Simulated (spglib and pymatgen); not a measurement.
Space group P6₃/mmc (No. 194); a = b = 4.290 Å, c = 8.430 Å, α = β = 90.00°, γ = 120.00°

```
atom  site  symmetry       x       y       z
----  ----  --------  ------  ------  ------
Eu      2a      -3m.  0.0000  0.0000  0.0000
As      2c      -6m2  0.3333  0.6667  0.2500
Pd      2d      -6m2  0.6667  0.3333  0.2500
```

In a 2×2×2 supercell of the conventional cell, repeated periodically, the Pd atom at (0.6667, 0.3333, 0.2500) of the first cell is replaced by Sc; no atom relaxes.

What space group results, and how do the sites split?

Hexagonal, point group -6m2 (order 12, from 24), Pearson symbol hP48. Sites in one of the equivalent settings:

Space group P-6m2 (No. 187); a = b = 8.5793 Å, c = 16.8599 Å, α = β = 90.00°, γ = 120.00°

```
atom  site  symmetry       x       y       z
----  ----  --------  ------  ------  ------
Eu      6n       .m.  0.1667  0.3333  0.1250
Eu      6n       .m.  0.1667  0.3333  0.3750
Eu      2i       3m.  0.6667  0.3333  0.1250
Eu      2i       3m.  0.6667  0.3333  0.3750
As      3j       mm2  0.3333  0.1667  0.0000
As      3k       mm2  0.3333  0.1667  0.5000
As      1c      -6m2  0.3333  0.6667  0.0000
As      1d      -6m2  0.3333  0.6667  0.5000
As      2g       3m.  0.0000  0.0000  0.2500
As      6n       .m.  0.5000  0.5000  0.2500
Pd      6n       .m.  0.3333  0.1667  0.2500
Pd      2h       3m.  0.3333  0.6667  0.2500
Sc      1a      -6m2  0.0000  0.0000  0.0000
Pd      1b      -6m2  0.0000  0.0000  0.5000
Pd      3j       mm2  0.0000  0.5000  0.0000
Pd      3k       mm2  0.5000  0.5000  0.5000
```

The structure is the DFT-relaxed one (GGA, GGA+U or r2SCAN) of Materials Project entry mp-1025079. (spglib and pymatgen; tolerance 0.01 Å.)
